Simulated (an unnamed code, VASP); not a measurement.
## Cross-check of GeBrCl (1T-GeClBr monolayer) between VASP and the unnamed code

Wanted: the spread between two codes on one cell, functional and k mesh. Of the first pair: The structure shown is the start of the unnamed-code relaxation below; VASP solves that cell, so the two are compared at the walk's first step.

Calculated with the unnamed code; plane waves, with VASP 6.6.1 beside it; PBE with D3(BJ).

**1. The structure**

The cell holds 3 atoms: 1 Br, 1 Ge and 1 Cl. Cell: a = 3.164 Å, b = 3.164 Å, c = 36.384 Å, α = 90.0°, β = 90.0°, γ = 120.0°. Vacuum lies along c.

**2. The unnamed code: relaxation, PBE with D3(BJ)**

The unnamed code runs on its default PAW (the set named soft_2) files.

The two programs are compared at the cell with which this relaxation starts, whose forces are those of its first step.

File input.yaml:

```yaml
crystal:
  lattice:
    - [3.16364, 0.0, 0.0]
    - [-1.58182, 2.7397926084, 0.0]
    - [0.0, 0.0, 36.3844938969]
  atoms:
    - { symbol: Br, position: [0.6666666667, 0.3333333333, 0.4631093687] }
    - { symbol: Ge, position: [0.0, 0.0, 0.5041833057] }
    - { symbol: Cl, position: [0.3333333333, 0.6666666667, 0.5368906313] }
  periodic: [true, true, false]
kpoints:
  mp_grid: { grid: [12, 12, 1] }
hamiltonian:
  xc: pbe
  dispersion: d3bj
scf:
  occupations: { method: fermi_dirac, width: 0.05 }
  convergence: { dr2_threshold: 1.0e-09 }
relax:
  f_tol: 0.004
  max_steps: 90
  cell: {}
output:
  write_potential: true
  write_density: true
  volumetric_format: npy
```

The run is started by

```sh
> dft run input.yaml --threads 2 --pin off --max-ram 3072MiB --backend cpu --events-out ev --progress --plain --runs-dir out
```

Numbers of over 12 decimals in the logs are rounded to 6 here.

Output:

```text
Warning: relax.cell: scf.convergence.dr2_threshold = 1e-9 eV is looser than the 1.86455400553e-10 eV advised for a relaxation that steers and ends on the stress (1e-10 eV for each atom of the cell: 3, times the square of relax.cell.stress_2d_tol = 0.05 N/m over 12.7 Å (the atoms' height at the walk's start and 5 Å past either face), 3.942e-2 GPa, over a crystal's default 0.05). What an SCF threshold leaves in a stress goes as its square root, and in the free energy as the threshold itself, and one threshold admits the most on a small cell: [figures from the program's tests cut] Set scf.convergence.dr2_threshold to 1.86455400553e-10 eV or tighter. [rest of the remark cut]
Engine: dft, x86_64-unknown-linux-gnu
Pseudopotentials: kind: paw
Pseudopotential: Br, paw, valence charge 7, recommended cutoff 420 eV (normal), Br.paw
Pseudopotential: Ge, paw, valence charge 14, recommended cutoff 420 eV (normal), Ge.paw
Pseudopotential: Cl, paw, valence charge 7, recommended cutoff 420 eV (normal), Cl.paw
Functional definition: PBE
  parameter kappa = 0.804
  parameter beta = 0.066725
  exchange = pbe_x(kappa = kappa, mu = beta*pi^2/3)
  correlation = pbe_c(beta = beta)
Crystal: 3 atoms, lattice volume = 315.371 Å³
Basis set: ecut = 420 eV, 6073 PW (Γ), exchange–correlation on 48×48×500 points (8 copies of the dense FFT grid, shifted against one another)
Bands: 18, of which v1, the nominal top of the filled ones, is band 14 counted from 1 (13 counted from 0)
Symmetry: 6 space group operations
Space group: P3m1 (ITA 156), of the structure as read, at distance tolerance 6.8e-5 Å
k-points: 19 of 144 (time reversal used)
Non-local potential: Br, projectors of the file, l = 0: 2, l = 1: 2, l = 2: 2
Non-local potential: Ge, projectors of the file, l = 0: 2, l = 1: 2, l = 2: 3, l = 3: 1
Non-local potential: Cl, projectors of the file, l = 0: 2, l = 1: 2, l = 2: 2
PAW form: soft (Blöchl's): semilocal exchange-correlation on the pseudo side does not see the compensation charge
PAW one-centre angular grid: Br, 110 points (default); XC on 64 Gauss nodes
PAW one-centre angular grid: Ge, 590 points (default); XC on 64 Gauss nodes
PAW one-centre angular grid: Cl, 110 points (default); XC on 64 Gauss nodes
Initial density: superposition of atomic densities (neutral atoms: chi_scale 0, normalization atom), corrected by the library's trained network
Initial wavefunctions: pseudopotential atomic-orbital guess
Functional: x = pbe(κ = 0.804, μ = 0.219515), c = pbe(β = 0.066725)
SCF iter   1: F=—  HF=-8154.866551 eV  |F-HF|=—  |Δ(HF+E_count)|=         —  Δρ=2.42e-3  dr2=1.98e-2  ethr=1.77e-3  ⟨swp⟩=16.9  Hψ=3593  notcnv=0
preconditioner: auto → Resta (q_TF=auto, 1.822 Å⁻¹)  ε∞=1.5  [insulator: Δε(μ)=1.331 eV  Ē_g=12.188 eV  σ=0.050 eV  W_gap=1.00  n_scr=20 (ndim 8)  ℏωp=8.7 eV  f_vac=0.818  D(μ)=0.00/eV (n_scr^D=0)  ε∞_Penn≈1.5  vacuum switching on, ρ_ref=1.1e-2 e/Å³]
SCF iter   2: F=—  HF=-8154.865159 eV  |F-HF|=—  |Δ(HF+E_count)|=   1.39e-3  Δρ=1.37e-3  dr2=6.69e-3  ethr=7.08e-5  ⟨swp⟩=3.7  Hψ=1045  notcnv=0
SCF iter   3: F=—  HF=-8154.868573 eV  |F-HF|=—  |Δ(HF+E_count)|=   3.41e-3  Δρ=1.10e-3  dr2=3.05e-2  ethr=2.39e-5  ⟨swp⟩=4.3  Hψ=906  notcnv=0  recentre
SCF iter   4: F=—  HF=-8154.866250 eV  |F-HF|=—  |Δ(HF+E_count)|=   2.32e-3  Δρ=4.46e-4  dr2=2.28e-3  ethr=2.39e-5  ⟨swp⟩=3.4  Hψ=672  notcnv=0
SCF iter   5: F=—  HF=-8154.866594 eV  |F-HF|=—  |Δ(HF+E_count)|=   3.44e-4  Δρ=8.18e-5  dr2=2.99e-5  ethr=8.16e-6  ⟨swp⟩=3.2  Hψ=568  notcnv=0
SCF iter   6: F=—  HF=-8154.866622 eV  |F-HF|=—  |Δ(HF+E_count)|=   2.81e-5  Δρ=3.48e-5  dr2=5.63e-6  ethr=1.07e-7  ⟨swp⟩=3.3  Hψ=785  notcnv=0
SCF iter   7: F=—  HF=-8154.866621 eV  |F-HF|=—  |Δ(HF+E_count)|=   1.71e-6  Δρ=7.01e-6  dr2=1.71e-7  ethr=2.01e-8  ⟨swp⟩=3.1  Hψ=638  notcnv=0
SCF iter   8: F=—  HF=-8154.866548 eV  |F-HF|=—  |Δ(HF+E_count)|=   7.25e-5  Δρ=2.63e-6  dr2=1.50e-8  ethr=6.10e-10  ⟨swp⟩=3.2  Hψ=800  notcnv=0
SCF iter   9: F=—  HF=-8154.866548 eV  |F-HF|=—  |Δ(HF+E_count)|=   2.14e-8  Δρ=8.00e-7  dr2=2.58e-9  ethr=5.36e-11  ⟨swp⟩=3.6  Hψ=785  notcnv=0
SCF iter  10: F=-8154.866548 eV  HF=-8154.866548 eV  |F-HF|=7.46e-11  |Δ(HF+E_count)|=   6.65e-9  Δρ=1.77e-7  dr2=1.14e-10  ethr=3.57e-12  ⟨swp⟩=13.3  Hψ=3043  notcnv=0
SCF 1 converged in 10 iterations: F = -8154.866548 eV  dr2 = 1.14e-10
[...]
Crystal: 3 atoms, lattice volume = 490.334 Å³
[...]
preconditioner: auto → Resta (q_TF=auto, 1.693 Å⁻¹)  ε∞=1.5  [insulator: Δε(μ)=2.584 eV  Ē_g=10.102 eV  σ=0.050 eV  W_gap=1.00  n_scr=18 (ndim 8)  ℏωp=7.1 eV  f_vac=0.810  D(μ)=0.00/eV (n_scr^D=0)  ε∞_Penn≈1.5  vacuum switching on, ρ_ref=7.4e-3 e/Å³]
[...]
SCF iter   6: F=—  HF=-8160.161357 eV  |F-HF|=—  |Δ(HF+E_count)|=   1.51e-8  Δρ=5.32e-7  dr2=1.82e-9  ethr=6.34e-11  ⟨swp⟩=3.3  Hψ=672  notcnv=0
SCF iter   7: F=-8160.161357 eV  HF=-8160.161357 eV  |F-HF|=9.09e-10  |Δ(HF+E_count)|=   1.88e-9  Δρ=9.46e-8  dr2=3.81e-11  ethr=3.57e-12  ⟨swp⟩=10.1  Hψ=2415  notcnv=0
SCF 13 converged in 7 iterations: F = -8160.161357 eV  dr2 = 3.81e-11
relax step  13: F+E_penalty+E_count = -8160.16135661 eV  Δ(F+E_penalty+E_count) = -1.196e-4 eV  max|allowed force component| = 6.345e-4 eV/Å  Δτ_max = 0.0048 Å  P = -0.002 N/m  Ω = 490.334 Å³  energy of the carried Pulay correction = -8.007e-4 eV  fix = [c, alpha, beta]  reactions: c -0.000 N/m  (7 SCF iters, accepted)
iter 1 solved again at ethr=1.63e-6 eV; its pass at ethr=3.10e-3 eV (dr2=4.57e-4 eV) is discarded
SCF iter   1: F=—  HF=-8160.137264 eV  |F-HF|=—  |Δ(HF+E_count)|=         —  Δρ=4.24e-4  dr2=2.53e-5  ethr=1.63e-6  ⟨swp⟩=4.3  Hψ=3725  notcnv=0
preconditioner: auto → Resta (q_TF=auto, 1.693 Å⁻¹)  ε∞=1.5  [insulator: Δε(μ)=2.587 eV  Ē_g=10.087 eV  σ=0.050 eV  W_gap=1.00  n_scr=18 (ndim 8)  ℏωp=7.1 eV  f_vac=0.810  D(μ)=0.00/eV (n_scr^D=0)  ε∞_Penn≈1.5  vacuum switching on, ρ_ref=7.4e-3 e/Å³]
SCF iter   2: F=—  HF=-8160.153835 eV  |F-HF|=—  |Δ(HF+E_count)|=   1.66e-2  Δρ=2.12e-4  dr2=1.05e-5  ethr=9.05e-8  ⟨swp⟩=3.6  Hψ=854  notcnv=0
SCF iter   3: F=—  HF=-8160.159783 eV  |F-HF|=—  |Δ(HF+E_count)|=   5.95e-3  Δρ=9.50e-5  dr2=6.37e-6  ethr=3.75e-8  ⟨swp⟩=2.1  Hψ=539  notcnv=0
SCF iter   4: F=—  HF=-8160.161600 eV  |F-HF|=—  |Δ(HF+E_count)|=   1.82e-3  Δρ=3.08e-5  dr2=6.87e-6  ethr=2.27e-8  ⟨swp⟩=2.1  Hψ=499  notcnv=0
SCF iter   5: F=—  HF=-8160.161807 eV  |F-HF|=—  |Δ(HF+E_count)|=   2.07e-4  Δρ=1.28e-5  dr2=2.86e-7  ethr=2.27e-8  ⟨swp⟩=1.4  Hψ=371  notcnv=0
SCF iter   6: F=—  HF=-8160.161871 eV  |F-HF|=—  |Δ(HF+E_count)|=   6.45e-5  Δρ=2.84e-6  dr2=1.08e-8  ethr=1.02e-9  ⟨swp⟩=2.7  Hψ=524  notcnv=0
SCF iter   7: F=-8160.161880 eV  HF=-8160.161880 eV  |F-HF|=5.15e-7  |Δ(HF+E_count)|=   8.45e-6  Δρ=5.11e-7  dr2=9.97e-10  ethr=3.57e-12  ⟨swp⟩=14.6  Hψ=3366  notcnv=0
SCF 14 converged in 7 iterations: F = -8160.161880 eV  dr2 = 9.97e-10
relax step  14: F+E_penalty+E_count = -8160.16188039 eV  Δ(F+E_penalty+E_count) = -5.238e-4 eV  max|allowed force component| = 6.727e-4 eV/Å  Δτ_max = 0.0000 Å  P = -0.009 N/m  Ω = 490.334 Å³  fix = [c, alpha, beta]  reactions: c -0.000 N/m  stress off target by 8.58e-3 N/m on what of the cell is left free  SCF on the basis re-selected at this cell (its energy is not comparable with the rows above)  (7 SCF iters)
basis re-selected at this cell: Δ(F+E_penalty+E_count) = -5.238e-4 eV, ΔP = -0.007 N/m vs the last step (what re-selecting the basis moved, of the pressure what is left beyond the Pulay correction that the steps carried, after the strain that the cell walked since its last selection, with what the two solves' SCF thresholds leave and, on support functions, any second-order correction that the steps lacked; it is no m [...]
WARN: The input density's exchange-correlation potential varies sharply where the density is thin. Do not read a vacuum level from v_tot or v_xc, or from such a field of the output density. On a cell that repeats whose density bears no net charge and no dipole along the vacuum's axis use v_es (v_loc + v_h of the components); under efield.dipole_correction with no amplitude use v_es + v_field, which holds any external [...]
SCF converged after 7 iterations
Free energy (F): -8160.161880 eV
Harris-Foulkes:  -8160.161880 eV  (|F-HF|=5.15e-7)
Internal energy: -8160.161880 eV  (E = F + TS)
E sigma→0 (E₀):  -8160.161880 eV
Fermi energy:    -5.386524 eV
--- Per-component energies (eV) ---
  E_band       = -521.294960
  E_kinetic    = 400.988446
  E_local      = -43568.235734  (includes V_loc(G=0)·N_el)
  E_nonlocal   = 510.184578
  E_hartree    = 21364.894956
  E_xc         = -445.598118
  E_vxc        = -287.666950  (∫ρ·V_xc dr)
  E_paw        = -4917.648002  (= ΣΔE_a)
  E_vpaw       = -306.354008  (= ΣTr[D̂ρ^β])
  E_aug_tail   = 0.000408  (compensation charges beyond the density's cutoff)
  E_ewald      = 18495.736171
  E_disp       = -0.484586  (pairwise vdW)
  E_smearing   = -0.000000  (= −TS)
  E_closure    = 0.000000  (closes the sum)
  Σ components = -8160.161880   (vs F -8160.161880, Δ=0.00e0)
--- Forces (eV/Å), atoms counted from 1 ---
  atom   1  Br     0.00000000    -0.00000000    -0.00016107
  atom   2  Ge     0.00000000    -0.00000000     0.00067300
  atom   3  Cl    -0.00000000     0.00000000    -0.00051111
  max |Σ_I F_I| component: 8.28e-7 eV/Å
--- 2D stress c σ (N/m, compression-positive) ---
       -0.008576       0.000000       0.000000
        0.000000      -0.008576       0.000000
        0.000000       0.000000      -0.000000
  P = ½ c Tr σ = -0.0086 N/m
--- Band table (eV; the first three rows and the last of 19) ---
  k-point 0: bands = [... 10 lower, -8.4821, -7.8416, -7.8416, -7.2770, -4.1770, -2.8906, -2.8906, -0.5902]
  k-point 1: bands = [... 10 lower, -8.4700, -8.1307, -7.8612, -7.0491, -3.9351, -2.9651, -2.8162, -0.4815]
  k-point 2: bands = [... 10 lower, -8.6431, -8.4100, -7.9185, -6.8256, -3.5775, -2.8608, -2.6325, -0.2368]
  k-point 18: bands = [... 10 lower, -9.8605, -8.4911, -8.3607, -6.8036, -2.4613, -2.2786, -1.8251, 1.8285]
--- Relaxed structure (12 steps of the walk, 12 accepted, 2 SCFs on fresh bases) ---
  F+E_penalty+E_count = -8160.16188039 eV   max|allowed force component| = 6.727e-4 eV/Å   (the final SCF, on the basis selected at the relaxed cell)
  cell:  # Å, volume = 490.3339 Å³
    - [3.944777, 0, 0]
    - [-1.972389, 3.416277, 0]
    - [0, 0, 36.3844938969]
  atoms:
    - { symbol: Br, position: [0.666667, 0.333333, 0.457676] }
    - { symbol: Ge, position: [-2.01323488460656e-19, -4.02646976921316e-19, 0.503364] }
    - { symbol: Cl, position: [0.333333, 0.666667, 0.543143] }
```

It took 30 s on 2 threads of AMD EPYC 9R45 (Zen 5), shared host; peak memory 0.73 GiB.

**3. VASP: single point, PBE with D3(BJ), start cell, pair 1**

The same cell, functional, mesh and smearing now go to VASP, with its own data sets.

Lines of VASP's logs that name or quote its potential files are left out.

File INCAR:

```
SYSTEM = GeBrCl
PREC = Accurate
ENCUT = 410
EDIFF = 1E-06
NELM = 120
ISMEAR = -1
SIGMA = 0.05
LREAL = .FALSE.
ALGO = Normal
GGA = PE
IVDW = 12
NBANDS = 20
LORBIT = 11
LWAVE = .FALSE.
LCHARG = .FALSE.
ISIF = 2
LDIPOL = .TRUE.
IDIPOL = 3
DIPOL = 0.5 0.5 0.501
LVHAR = .TRUE.
LASPH = .TRUE.
GGA_COMPAT = .FALSE.
EFERMI = MIDGAP
NELMDL = -8
```

File POSCAR:

```
GeBrCl
1.0
    3.1636400000      0.0000000000      0.0000000000
   -1.5818200000      2.7397930000      0.0000000000
    0.0000000000      0.0000000000     36.3844940000
Br Ge Cl
1 1 1
Direct
    0.6666666058      0.3333332117      0.4631093674
    0.0000000000      0.0000000000      0.5041832930
    0.3333332117      0.6666664233      0.5368906326
```

File KPOINTS:

```
Automatic mesh
0
Gamma
12 12 1
0 0 0
```

PAW data sets: Br, Ge_d and Cl (PBE family, release 64).

The run is started by

```sh
> mpirun -np 1 vasp_std
```

Output:

```text
[banner, memory and clock lines left out]
running    1 mpi-ranks, on    1 nodes
 distrk:  each k-point on    1 cores,    1 groups
 distr:  one band on    1 cores,    1 groups

 POSCAR found type information on POSCAR BrGeCl
 POSCAR found :  3 types and       3 ions
 LDA part: xc-table for (Slater+PW92), standard interpolation
 POSCAR, INCAR and KPOINTS ok, starting setup
 FFT: planning ... GRIDC
 FFT: planning ... GRID_SOFT
 FFT: planning ... GRID
 WAVECAR not read
 entering main loop
       N       E                     dE             d eps       ncg     rms          rms(c)
DAV:   1     0.241092323315E+03    0.24109E+03   -0.11003E+04   848   0.114E+03
DAV:   2     0.325763266195E+02   -0.20852E+03   -0.19928E+03   996   0.246E+02
DAV:   3    -0.307327624773E+01   -0.35650E+02   -0.34720E+02  1024   0.120E+02
DAV:   4    -0.447855805853E+01   -0.14053E+01   -0.13950E+01  1076   0.287E+01
DAV:   5    -0.452498588871E+01   -0.46428E-01   -0.46389E-01  1188   0.496E+00
DAV:   6    -0.452559504785E+01   -0.60916E-03   -0.60912E-03  1196   0.480E-01
DAV:   7    -0.452561744838E+01   -0.22401E-04   -0.22400E-04  1192   0.820E-02
DAV:   8    -0.452561847094E+01   -0.10226E-05   -0.10226E-05  1192   0.166E-02    0.202E+01
DAV:   9    -0.438518131941E+01    0.14044E+00   -0.23183E-01  1012   0.493E+00    0.118E+01
DAV:  10    -0.436225490132E+01    0.22926E-01   -0.23086E-01  1060   0.359E+00    0.797E-01
DAV:  11    -0.435808210039E+01    0.41728E-02   -0.30960E-02  1012   0.164E+00    0.286E-01
DAV:  12    -0.435802881305E+01    0.53287E-04   -0.17248E-03  1092   0.431E-01    0.973E-02
DAV:  13    -0.435794268270E+01    0.86130E-04   -0.27847E-04  1048   0.202E-01    0.263E-02
DAV:  14    -0.435794600449E+01   -0.33218E-05   -0.44745E-05  1096   0.539E-02    0.137E-02
DAV:  15    -0.435796741452E+01   -0.21410E-04   -0.24445E-05  1040   0.218E-02    0.714E-03
DAV:  16    -0.435799608939E+01   -0.28675E-04   -0.14282E-05   932   0.160E-02    0.460E-03
DAV:  17    -0.435805400688E+01   -0.57917E-04   -0.11322E-05   888   0.114E-02    0.311E-03
DAV:  18    -0.435810114973E+01   -0.47143E-04   -0.45348E-06   828   0.712E-03    0.164E-03
DAV:  19    -0.435814110854E+01   -0.39959E-04   -0.26476E-06   808   0.477E-03    0.127E-03
DAV:  20    -0.435815565404E+01   -0.14545E-04   -0.48907E-07   888   0.301E-03    0.596E-04
DAV:  21    -0.435816703045E+01   -0.11376E-04   -0.58699E-07   796   0.132E-03    0.406E-04
DAV:  22    -0.435816988465E+01   -0.28542E-05   -0.77924E-08   860   0.680E-04    0.269E-04
DAV:  23    -0.435817234988E+01   -0.24652E-05   -0.64705E-08   784   0.534E-04    0.213E-04
DAV:  24    -0.435817286394E+01   -0.51406E-06   -0.68905E-09   796   0.337E-04
   1 F= -.51679754E+01 E0= -.51679754E+01  d E =-.106717E-06
```

[end of part 1 of 2]

[Lines on the potential files, build, host, timing and source positions are cut from VASP's logs without a mark.]

[Logs are printed without paths, hosts, clocks, repeated set-up lines and the standing remarks that a program may print on its own settings, such as how far it seeks lower states.]

[Hosts, paths, dates, database ids (printed as entryN), source tags and the programs' standing remarks are cut or masked in the printed files.]

[VASP runs that did not converge can be left out without a line of their own.]
